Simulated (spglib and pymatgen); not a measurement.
Ca3AlN3: a form to analyse

Space group P2₁/c (No. 14); a = 6.8631 Å, b = 6.1128 Å, c = 9.7826 Å, α = 90.00°, β = 93.81°, γ = 90.00°

| atom | site | symmetry | x | y | z |
|---|---|---|---|---|---|
| Ca | 4e | 1 | 0.3532 | 0.2175 | 0.3049 |
| Ca | 4e | 1 | 0.6272 | 0.2072 | 0.0762 |
| Ca | 4e | 1 | 0.0754 | 0.8582 | 0.1497 |
| Al | 4e | 1 | 0.1597 | 0.4096 | 0.0602 |
| N | 4e | 1 | 0.6614 | 0.0680 | 0.3236 |
| N | 4e | 1 | 0.2583 | 0.1250 | 0.0294 |
| N | 4e | 1 | 0.1033 | 0.9615 | 0.3827 |

Primitive lattice vectors (Å):
```
 6.8631   0.0000   0.0000
 0.0000   6.1128   0.0000
-0.6497   0.0000   9.7610
```

**Question.** Give the reciprocal lattice vectors (with 2π) and the volume of the Brillouin zone.

**Answer.** rows in 1/Å:
```
0.9155  0.0000  0.0609
0.0000  1.0279  0.0000
0.0000  0.0000  0.6437
```

Zone volume 0.6057 Å⁻³.

**Question.** How many irreducible k-points remain of a Γ-centred 7×7×5 mesh, with time reversal?

**Answer.** 72 of 245.

The structure is the DFT-relaxed one (GGA, GGA+U or r2SCAN) of Materials Project entry mp-29596. By spglib and pymatgen, symprec 0.01 Å.
